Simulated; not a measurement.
Input file for the program: R-B3LYP/def2-TZVPP on C2H6BBr (SMILES CCBBr), a point of a torsion scan.

Input for the program:
```yaml
crystal:
  periodic: [false, false, false]
  atoms:
    - {symbol: C, position_ang: [-0.65994884, 0.85656194, -0.09781566]}
    - {symbol: C, position_ang: [-0.51542167, -0.66846090, -0.08923858]}
    - {symbol: B, position_ang: [-0.52523388, -1.40073815, 1.30321930]}
    - {symbol: Br, position_ang: [-0.55649339, -0.47196639, 2.91555770]}
    - {symbol: H, position_ang: [-0.08980225, 1.31151753, 0.70973410]}
    - {symbol: H, position_ang: [-1.70254601, 1.13608321, 0.04876913]}
    - {symbol: H, position_ang: [-0.32740267, 1.27697608, -1.04351194]}
    - {symbol: H, position_ang: [0.44171274, -0.93126214, -0.56211843]}
    - {symbol: H, position_ang: [-1.26689809, -1.10819334, -0.75343920]}
    - {symbol: H, position_ang: [-0.48927879, -2.57291623, 1.35433864]}
basis:
  gaussian:
    orbitals: def2-TZVPP
hamiltonian:
  xc: {name: B3LYP}
scf: {lower_state_search: off}
```

It printed:

```
WARN dft: RAYON_NUM_THREADS=1 ignored (pool sized by the plan → 1); use --threads N
Functional definition: B3LYP
these checks for a lower state are left out or cut short: stability, starts, cluster_reference, orbital_swaps, neighbouring_geometries, increment
integrals: 0.14 GiB planned
1296 factors; their error is unknown
mean field: 1.31 GiB planned
mean field evaluation 1: about -72887.2208 eV, gradient 6.5e1 eV
mean field evaluation 2: about -72877.9589 eV, gradient 8.5e1 eV
mean field evaluation 4: about -72897.1784 eV, gradient 3.2e0 eV
mean field evaluation 8: about -72897.2005 eV, gradient 3.8e-2 eV
mean field evaluation 16: about -72897.5271 eV, gradient 5.9e-5 eV
mean field -72897.52711436 eV, -2678.9347097341 hartree, gradient 4.9e-6 eV, S^2 0.000000; 0 other end points of the search recorded, 0 dependent functions left out
reference -72897.52738336 eV, -2678.9347196199 hartree; 29, 29 occupied and 196, 196 virtual orbitals, 1296 factors
Total energy: -72897.52738336 eV, -2678.9347196199 hartree
Checks for a lower state left out: stability, starts, cluster_reference, orbital_swaps, neighbouring_geometries, increment
```

Self-consistency was reached.

Cost: roughly 4 core-seconds.
